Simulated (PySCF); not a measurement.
C3H8B3O3 (SMILES [CH2]B1OB(C)OB(C)O1), doublet, geometry from GFN2-xTB; B3LYP/STO-3G (PySCF).

The PySCF input:
```python
from pyscf import gto, scf, dft

mol = gto.M(
    atom='''
C    -0.261007    2.933946    0.245819
B    -0.126113    1.421067    0.118059
O    -1.236418    0.632790   -0.084690
B    -1.123696   -0.721225   -0.201646
C    -2.413224   -1.617526   -0.440657
O     0.116179   -1.293138   -0.113009
B     1.237657   -0.534909    0.090282
C     2.664624   -1.222527    0.208577
O     1.108716    0.817483    0.203301
H    -1.211081    3.434107    0.183200
H     0.587137    3.575838    0.405034
H    -2.880369   -1.370894   -1.390886
H    -2.175211   -2.676126   -0.446199
H    -3.159246   -1.437553    0.328858
H     3.445096   -0.599204   -0.217203
H     2.918142   -1.378994    1.254849
H     2.686115   -2.192274   -0.278377
''',
    basis='sto-3g',
    charge=0,
    spin=1,
    verbose=4,
)

mf = dft.UKS(mol)
mf.xc = 'b3lyp'
mf.kernel()
mf.analyze()
```

What the program printed (banner, timings and long lists left out):

```
PySCF version 2.14.0

[INPUT] verbose = 4
[INPUT] num. atoms = 17
[INPUT] num. electrons = 65
[INPUT] charge = 0
[INPUT] spin (= nelec alpha-beta = 2S) = 1
[INPUT] symmetry False subgroup None
[INPUT] Mole.unit = angstrom
[INPUT] Symbol           X                Y                Z      unit          X                Y                Z       unit  Magmom
[...]
nuclear repulsion = 404.364798474342
number of shells = 35
number of NR pGTOs = 159
number of NR cGTOs = 53
basis = sto-3g
ecp = {}

******** <class 'pyscf.dft.uks.UKS'> ********
method = UKS
initial guess = minao
damping factor = 0
level_shift factor = 0
DIIS = <class 'pyscf.scf.diis.CDIIS'>
diis_start_cycle = 1
diis_space = 8
diis_damp = 0
SCF conv_tol = 1e-09
SCF conv_tol_grad = None
SCF max_cycles = 50
direct_scf = True
direct_scf_tol = 1e-13
number electrons alpha = 33  beta = 32
XC library pyscf.dft.libxc version 7.1.2
    S. Lehtola, C. Steigemann, M. J. T. Oliveira, and M. A. L. Marques,  SoftwareX 7, 1–5 (2018)
XC functionals = b3lyp
    P. J. Stephens, F. J. Devlin, C. F. Chabalowski, and M. J. Frisch,  J. Phys. Chem. 98, 11623 (1994)
radial grids:
    Treutler-Ahlrichs [JCP 102, 346 (1995); DOI:10.1063/1.469408] (M4) radial grids

becke partition: Becke, JCP 88, 2547 (1988); DOI:10.1063/1.454033
pruning grids: <function nwchem_prune>
grids dens level: 3
symmetrized grids: False
atomic radii adjust function: <function treutler_atomic_radii_adjust>
small_rho_cutoff = 0
Set gradient conv threshold to 3.16228e-05
tot grids = 205208
init E= -415.465937327898

cycle= 1 E= -413.99000240165  delta_E= 1.48  |g|= 0.582  |ddm|= 3.81
cycle= 2 E= -413.834188200928  delta_E= 0.156  |g|= 0.818  |ddm|= 1.68
cycle= 3 E= -414.215734055785  delta_E= -0.382  |g|= 0.0551  |ddm|= 0.959
cycle= 4 E= -414.217597175139  delta_E= -0.00186  |g|= 0.0166  |ddm|= 0.0975
cycle= 5 E= -414.217790969949  delta_E= -0.000194  |g|= 0.00295  |ddm|= 0.0264
cycle= 6 E= -414.217796609779  delta_E= -5.64e-06  |g|= 0.00286  |ddm|= 0.00795
cycle= 7 E= -414.217801810458  delta_E= -5.2e-06  |g|= 0.000618  |ddm|= 0.00431
cycle= 8 E= -414.21780215369  delta_E= -3.43e-07  |g|= 0.000119  |ddm|= 0.00129
cycle= 9 E= -414.217802169019  delta_E= -1.53e-08  |g|= 4.71e-05  |ddm|= 0.000288
cycle= 10 E= -414.217802171912  delta_E= -2.89e-09  |g|= 1.26e-05  |ddm|= 0.000111
cycle= 11 E= -414.217802172257  delta_E= -3.45e-10  |g|= 7.54e-06  |ddm|= 4.81e-05
Extra cycle  E= -414.217802172239  delta_E= 1.78e-11  |g|= 1.09e-05  |ddm|= 2.27e-05
converged SCF energy = -414.217802172239  <S^2> = 0.7538253  2S+1 = 2.0038217
**** SCF Summaries ****
Total Energy =                        -414.217802172239146
Nuclear Repulsion Energy =             404.364798474342194
One-electron Energy =                -1368.969393168211127
Two-electron Energy =                  550.386792521629786
Two-electron Coulomb Energy =          608.045732431664419
DFT Exchange-Correlation Energy =      -57.658939910034618
**** MO energy ****
                             alpha | beta                alpha | beta
[...]
To work with the spin densities directly, `use mulliken_meta_spin()` only printing them here.

 ** Mulliken spin pop alpha/beta on meta-lowdin orthogonal AOs **
 ** Mulliken Spin Density (per AO)  **
spin_pop of  0 C 1s       -0.00002
spin_pop of  0 C 2s        0.04058
spin_pop of  0 C 2px       0.03414
spin_pop of  0 C 2py       0.02675
spin_pop of  0 C 2pz       0.82739
spin_pop of  1 B 1s       -0.00001
spin_pop of  1 B 2s       -0.01026
spin_pop of  1 B 2px      -0.00095
spin_pop of  1 B 2py      -0.01371
spin_pop of  1 B 2pz       0.03579
spin_pop of  2 O 1s       -0.00000
spin_pop of  2 O 2s        0.00095
spin_pop of  2 O 2px       0.00128
spin_pop of  2 O 2py       0.00122
spin_pop of  2 O 2pz       0.05210
spin_pop of  3 B 1s       -0.00000
spin_pop of  3 B 2s       -0.00096
spin_pop of  3 B 2px      -0.00059
spin_pop of  3 B 2py      -0.00137
spin_pop of  3 B 2pz      -0.00586
spin_pop of  4 C 1s       -0.00000
spin_pop of  4 C 2s        0.00003
spin_pop of  4 C 2px       0.00010
spin_pop of  4 C 2py       0.00006
spin_pop of  4 C 2pz       0.00014
spin_pop of  5 O 1s       -0.00000
spin_pop of  5 O 2s        0.00059
spin_pop of  5 O 2px       0.00104
spin_pop of  5 O 2py       0.00029
spin_pop of  5 O 2pz       0.02337
spin_pop of  6 B 1s       -0.00000
spin_pop of  6 B 2s       -0.00096
spin_pop of  6 B 2px      -0.00056
spin_pop of  6 B 2py      -0.00140
spin_pop of  6 B 2pz      -0.00580
spin_pop of  7 C 1s       -0.00000
spin_pop of  7 C 2s        0.00003
spin_pop of  7 C 2px       0.00011
spin_pop of  7 C 2py       0.00005
spin_pop of  7 C 2pz       0.00011
spin_pop of  8 O 1s       -0.00000
spin_pop of  8 O 2s        0.00094
spin_pop of  8 O 2px       0.00137
spin_pop of  8 O 2py       0.00111
spin_pop of  8 O 2pz       0.05159
spin_pop of  9 H 1s       -0.02904
spin_pop of  10 H 1s       -0.02904
spin_pop of  11 H 1s       -0.00013
spin_pop of  12 H 1s       -0.00006
spin_pop of  13 H 1s       -0.00012
spin_pop of  14 H 1s       -0.00008
spin_pop of  15 H 1s       -0.00015
spin_pop of  16 H 1s       -0.00007
 ** Mulliken Spin Density (per atom)  **
spin density of  0 C =      0.92884
spin density of  1 B =      0.01086
spin density of  2 O =      0.05556
spin density of  3 B =     -0.00879
spin density of  4 C =      0.00033
spin density of  5 O =      0.02529
spin density of  6 B =     -0.00871
spin density of  7 C =      0.00030
spin density of  8 O =      0.05500
spin density of  9 H =     -0.02904
spin density of  10 H =     -0.02904
spin density of  11 H =     -0.00013
spin density of  12 H =     -0.00006
spin density of  13 H =     -0.00012
spin density of  14 H =     -0.00008
spin density of  15 H =     -0.00015
spin density of  16 H =     -0.00007
 ** Mulliken pop alpha/beta on meta-lowdin orthogonal AOs **
 ** Mulliken pop       alpha | beta **
In total            33.00000 | 32.00000
 ** Mulliken atomic charges   ( Nelec_alpha | Nelec_beta ) **
charge of  0C =     -0.11272  (     3.52078      2.59194 )
charge of  1B =      0.11184  (     2.44951      2.43865 )
charge of  2O =     -0.08543  (     4.07049      4.01493 )
charge of  3B =      0.15420  (     2.41851      2.42730 )
charge of  4C =     -0.22770  (     3.11401      3.11369 )
charge of  5O =     -0.08765  (     4.05647      4.03118 )
charge of  6B =      0.15429  (     2.41850      2.42721 )
charge of  7C =     -0.22766  (     3.11398      3.11368 )
charge of  8O =     -0.08515  (     4.07007      4.01507 )
charge of  9H =      0.04919  (     0.46089      0.48992 )
charge of  10H =      0.04920  (     0.46088      0.48992 )
charge of  11H =      0.05241  (     0.47373      0.47386 )
charge of  12H =      0.04941  (     0.47526      0.47532 )
charge of  13H =      0.05192  (     0.47398      0.47410 )
charge of  14H =      0.05055  (     0.47469      0.47476 )
charge of  15H =      0.05314  (     0.47336      0.47351 )
charge of  16H =      0.05014  (     0.47490      0.47496 )
Dipole moment(X, Y, Z, Debye): -0.06475,  0.57339,  0.07658
```
